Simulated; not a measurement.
## SnS in R3m

```cif
data_S3Sn3
_chemical_formula_sum 'Sn3 S3'
_space_group_name_H-M_alt 'R3m :H'
_space_group_IT_number 160
_space_group_name_Hall 'R 3 -2"'
_cell_length_a 4.12627
_cell_length_b 4.12627
_cell_length_c 10.26066
_cell_angle_alpha 90.000
_cell_angle_beta 90.000
_cell_angle_gamma 120.000
loop_
_atom_site_label
_atom_site_type_symbol
_atom_site_symmetry_multiplicity
_atom_site_Wyckoff_symbol
_atom_site_fract_x
_atom_site_fract_y
_atom_site_fract_z
_atom_site_occupancy
Sn1 Sn 3 a 0.00000 0.00000 0.24089 1
S1 S 3 a 0.00000 0.00000 0.75911 1
```

Q: Decompose the zone-centre vibrations into irreducible representations and say which are IR or Raman active.

A: Point group 3m, 2 atoms in the primitive cell, 6 modes. Γ = 2A1 + 2E. Acoustic: A1 + E. IR active: A1 + E. Raman active: A1 + E. Silent: none. (Labels as in phonopy's character tables, standard setting.)

Relaxed structure: PBE, not spin-polarised, no dispersion term. The cell is a decorated prototype, which may or may not be a known phase. By spglib and pymatgen, symprec 0.01 Å.
